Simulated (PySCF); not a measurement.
Gas-phase reaction: C2H2 (acetylene) + C4H10 (n-butane) = 2 C3H6 (propylene)

Energies from PySCF, thermal terms from the rigid-rotor harmonic-oscillator model, ideal gas at 1 bar. The comparison is the NASA 1993 polynomial table, which mixes measured and estimated data. † marks an energy on the PBE0/def2-TZVP geometry and frequencies. All species are closed-shell singlets.

HF/def2-TZVP† gives ΔH°(298 K) = -73.4 kJ.

Question: What does LDA/def2-TZVP† give, and where does the table lie?

Answer: LDA/def2-TZVP†: -81.0 kJ. Table: -63.0 kJ.
